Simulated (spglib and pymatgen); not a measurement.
**Pr3CBr5 in P-1**

```cif
data_C2Br10Pr6
_chemical_formula_sum 'Pr6 C2 Br10'
_space_group_name_H-M_alt 'P-1'
_space_group_IT_number 2
_space_group_name_Hall '-P 1'
_cell_length_a 7.68121
_cell_length_b 9.14017
_cell_length_c 9.22967
_cell_angle_alpha 108.159
_cell_angle_beta 97.703
_cell_angle_gamma 105.914
loop_
_atom_site_label
_atom_site_type_symbol
_atom_site_symmetry_multiplicity
_atom_site_Wyckoff_symbol
_atom_site_fract_x
_atom_site_fract_y
_atom_site_fract_z
_atom_site_occupancy
Pr1 Pr 2 i 0.11300 0.04340 0.76670 1
Pr2 Pr 2 i 0.97320 0.28410 0.08410 1
Pr3 Pr 2 i 0.39340 0.15550 0.20410 1
C1 C 2 i 0.09190 0.03410 0.04630 1
Br1 Br 2 i 0.25600 0.08720 0.46880 1
Br2 Br 2 i 0.45580 0.81730 0.08480 1
Br3 Br 2 i 0.82460 0.27290 0.36280 1
Br4 Br 2 i 0.09220 0.37340 0.82130 1
Br5 Br 2 i 0.35370 0.47510 0.28320 1
```

Question: Do the factor-group analysis of the Γ-point phonons.

Answer: Point group -1, 18 atoms in the primitive cell, 54 modes. Γ = 27Ag + 27Au. Acoustic: 3Au. IR active: 24Au. Raman active: 27Ag. Silent: none. (Labels as in phonopy's character tables, standard setting.)

Question: Which tensor components does the point group allow?

Answer: 
* **Point group**: -1
* **Centre of inversion**: yes
* **Chiral (Sohncke) group**: no
* **Spontaneous polarisation**: forbidden
* **Dielectric tensor**: 6 independent; non-zero ε11, ε22, ε33, ε23, ε13, ε12
* **Piezoelectric tensor**: all zero
* **Elastic tensor**: 21 independent; non-zero C11, C12, C13, C14, C15, C16, C22, C23, C24, C25, C26, C33, C34, C35, C36, C44, C45, C46, C55, C56, C66

(Cartesian frame: a along x, b in the xy plane; Voigt indices.)

The structure is the DFT-relaxed one (GGA, GGA+U or r2SCAN) of Materials Project entry mp-1179866. (spglib and pymatgen; tolerance 0.01 Å.)
